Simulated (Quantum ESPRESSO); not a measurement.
Field gradients of Rb2NaBiBr6 from the PAW reconstruction of the field gradient on a scalar-relativistic PBE ground state (a modified build of Quantum ESPRESSO, JTH datasets). The input of pw.x:

```
&CONTROL
  calculation = 'scf'
  prefix = 'x'
  pseudo_dir = './pseudo'
  outdir = './out'
  tprnfor = .true.
/
&SYSTEM
  ibrav = 0
  nat = 10
  ntyp = 4
  ecutwfc = 60
  ecutrho = 240
  occupations = 'fixed'
  nbnd = 46
/
&ELECTRONS
  conv_thr = 1e-11
/
ATOMIC_SPECIES
Rb 85.468 Rb.GGA_PBE-JTH.UPF
Na 22.990 Na.GGA_PBE-JTH.UPF
Bi 208.980 Bi.GGA_PBE-JTH.UPF
Br 79.904 Br.GGA_PBE-JTH.UPF
CELL_PARAMETERS angstrom
   -0.000000000000     5.720759550000     5.894115900000
    5.720759550000    -0.000000000000     5.894115900000
    5.720759550000     5.720759550000     0.000000000000
ATOMIC_POSITIONS crystal
Rb     0.750000000000     0.750000000000     0.750000000000
Rb     0.250000000000     0.250000000000     0.250000000000
Na     0.500000000000     0.500000000000     0.500000000000
Bi    -0.000000000000     0.000000000000    -0.000000000000
Br     0.750726872300     0.249273127700     0.249273127700
Br     0.249273127700     0.750726872300     0.750726872300
Br     0.249273127700     0.750726872300     0.249273127700
Br     0.750726872300     0.249273127700     0.750726872300
Br     0.244584489200     0.244584489200     0.755415510800
Br     0.755415510800     0.755415510800     0.244584489200
K_POINTS automatic
4 4 4 0 0 0
```
The cell was made here from a computed Materials Project entry: strained by +2 % along the cube axis and by -1 % across it, atoms relaxed (PBE without dispersion, pw.x of Quantum ESPRESSO, symmetry kept). The parent is Rb2NaBiBr6 in Fm-3m; whether this form has been observed was not checked. Stability against distortions was not tested.

Vzz is the sum of three terms, each taken along its main axis: the smooth valence density, the ions (nucleus and frozen core) with the augmentation charges of all other spheres, and the all-electron minus smooth density in the atom's own sphere. The split hangs on the datasets.  Cores are frozen. Against all-electron runs on small test molecules, this scheme's |Vzz| missed by −5 % on Br. Na, Bi had no test against all-electron runs. Spin–orbit coupling is left out, a limit on Bi.

```
site                    smooth valence density  ions and other spheres  own sphere  Vzz (a.u.)
----------------------  ----------------------  ----------------------  ----------  ----------
Na (atom 3)                              0.030                  -0.028  (withheld)  (withheld)
Bi (atom 4)                              0.007                  -0.007  (withheld)  (withheld)
Br1 (atoms 5, 6, 7, 8)                  -0.069                   0.127  (withheld)  (withheld)
Br2 (atoms 9, 10)                       -0.055                   0.113  (withheld)  (withheld)
```

### Question
Complete the blanks.

### Answer

- Na (atom 3), own sphere: 0.034
- Na (atom 3), Vzz (a.u.): 0.035
- Bi (atom 4), own sphere: 0.171
- Bi (atom 4), Vzz (a.u.): 0.172
- Br1 (atoms 5, 6, 7, 8), own sphere: 2.182
- Br1 (atoms 5, 6, 7, 8), Vzz (a.u.): 2.240
- Br2 (atoms 9, 10), own sphere: 2.177
- Br2 (atoms 9, 10), Vzz (a.u.): 2.235
